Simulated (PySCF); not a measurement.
Gas-phase reaction: SnH2 + 4 F → SnHF3 + HF

Method: PySCF energies plus ideal-gas RRHO corrections (1 bar). † marks an energy on the PBE0/def2-TZVP geometry and frequencies; other levels use their own. MP2 and CCSD(T) freeze the core. Open shells (unrestricted): F (multiplicity 2); the rest are closed-shell singlets. Spin-orbit splitting is ignored; it lowers the true energy and changes the entropy of F. B3LYP is the form with VWN-RPA correlation. Sn: scalar-relativistic def2 core potential, no spin-orbit coupling. SnH2, SnHF3: computed as isolated molecules; such fragments, hydroxides, amides, oligomers or adducts are transient or little studied in the gas. MP2 isn't extrapolated to the basis-set limit. CCSD(T) isn't extrapolated to the basis-set limit.

```csv
level,"ΔH°(298 K), kJ"
B3LYP/def2-TZVP†,-1551
BLYP/def2-TZVP†,…
CCSD(T)/def2-SVP†,…
CCSD(T)/def2-TZVPP†,-1562
MP2/def2-SVP†,-1581
PBE/def2-SVP,…
PBE0/def2-SVP†,-1496
r2SCAN/def2-TZVP†,-1602
LDA/def2-TZVP†,…
ωB97M-V/def2-TZVP†,-1590
```

### Question
What belongs in the gaps?

### Answer

- BLYP/def2-TZVP†, ΔH°(298 K), kJ: -1592
- CCSD(T)/def2-SVP†, ΔH°(298 K), kJ: -1452
- PBE/def2-SVP, ΔH°(298 K), kJ: -1607
- LDA/def2-TZVP†, ΔH°(298 K), kJ: -1919
